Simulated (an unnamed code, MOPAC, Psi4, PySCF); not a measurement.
Process, species as SMILES: FCCC -> C(F)C[CH2] + H atom (the C-H bond breaks)

Quantity: bond dissociation energy (enthalpy at 298 K), in kcal/mol. Conventions: non-relativistic; spin-orbit terms left out; 6-31G* and kin with 6d, 5d where marked; frozen cores in correlated levels; dispersion terms only where a functional's name holds one; LANL2DZ all-electron up to Ne; 6-311+G** with 5d; UHF or UKS for open shells. CBS(X,Y): correlation extrapolated as X^-3; Hartree-Fock from the larger set. The bracket is a focal-point correction in the basis named. First-principles rows: single points at B3LYP-D3(BJ) geometries (unnamed code), with unscaled harmonic terms from B3LYP/6-31G* (unnamed code) at its own minima. Semi-empirical rows: MOPAC heats of formation at their own minima for 298 K.

Coupled cluster (unnamed code) is a level with limits of its own, used here on species with T1 under 0.025 (0.045 for open shells) and stable references: RI-MP2/CBS(cc-pVTZ,cc-pVQZ)+[CCSD(T)-MP2]/cc-pVTZ.

Value to compare with, RI-MP2/CBS(cc-pVTZ,cc-pVQZ)+[CCSD(T)-MP2]/cc-pVTZ (unnamed code): 102.2 kcal/mol.

| level | program | bond dissociation energy (enthalpy at 298 K) (kcal/mol) | difference |
|---|---|---|---|
| PM6 | MOPAC | 84.5 | -17.7 |
| HF/3-21G | unnamed code | 76.9 | -25.3 |
| PBE/LANL2DZ | unnamed code | 99.7 | -2.5 |
| PBE/def2-SVP | unnamed code | 97.9 | -4.3 |
| BLYP/6-31G* | unnamed code | 99.2 | -3.0 |
| B3LYP/3-21G | unnamed code | 102.7 | 0.5 |
| B3LYP/6-31G | unnamed code | 100.3 | -1.9 |
| B3LYP/6-31G* | unnamed code | 100.6 | -1.6 |
| B3LYP/6-31G** | unnamed code | 101.3 | -0.9 |
| B3LYP/cc-pVDZ | unnamed code | 98.4 | -3.8 |
| PBE0/6-31G* | unnamed code | 99.2 | -3.0 |
| wB97X-D/6-311+G** | Psi4 | 100.3 | -1.9 |
| MP2/STO-3G | unnamed code | 115.5 | 13.3 |
| B3PW91/6-31G* (5d) | PySCF | 99.5 | -2.7 |
| B3LYP/def2-TZVPD | unnamed code | 98.8 | -3.4 |

Among the 14 habitual levels, HF/3-21G lies farthest from RI-MP2/CBS(cc-pVTZ,cc-pVQZ)+[CCSD(T)-MP2]/cc-pVTZ (unnamed code) (-25.3 kcal/mol); 2 of 14 lie above it, and their mean absolute difference is 5.9 kcal/mol, the median 2.9. One case shows no general order.

The levels are drawn from those run, B3LYP/6-31G* more often than the rest, none by its result; left out are runs that failed, that the program found above a lower state of the same kind, or whose <S^2> lies over 0.5 above the pure value.
